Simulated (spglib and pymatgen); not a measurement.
Input:

```
CELL_PARAMETERS angstrom
      2.03148    -6.97889     0.00000
      2.03148     6.97889     0.00000
      0.00000     0.00000     8.87232
ATOMIC_POSITIONS crystal
  La 0.25304 0.74696 0.75000
  La 0.74696 0.25304 0.25000
  Yb 0.00000 0.00000 0.00000
  Yb 0.00000 0.00000 0.50000
  S  0.10861 0.89139 0.25000
  S  0.89139 0.10861 0.75000
  S  0.63658 0.36342 0.58510
  S  0.36342 0.63658 0.41490
  S  0.36342 0.63658 0.08510
  S  0.63658 0.36342 0.91490
```

Question: What is the symmetry of this crystal? Give space group, standard cell and sites.

Answer: Orthorhombic, point group mmm, Pearson symbol oS20; the primitive cell holds 10 atoms. Sites, in one of the equivalent choices of origin:

Space group Cmcm (No. 63); a = 4.063 Å, b = 13.958 Å, c = 8.872 Å, α = β = γ = 90.00°

```json
[
 {"atom": "La", "site": "4c", "symmetry": "m2m", "x": "0.0000", "y": "0.7470", "z": "0.2500"},
 {"atom": "Yb", "site": "4a", "symmetry": "2/m..", "x": "0.0000", "y": "0.0000", "z": "0.0000"},
 {"atom": "S", "site": "4c", "symmetry": "m2m", "x": "0.0000", "y": "0.1086", "z": "0.2500"},
 {"atom": "S", "site": "8f", "symmetry": "m..", "x": "0.0000", "y": "0.3634", "z": "0.0851"}
]
```

The structure is the DFT-relaxed one (GGA, GGA+U or r2SCAN) of Materials Project entry mp-8215. Analysis: spglib and pymatgen, 0.01 Å.
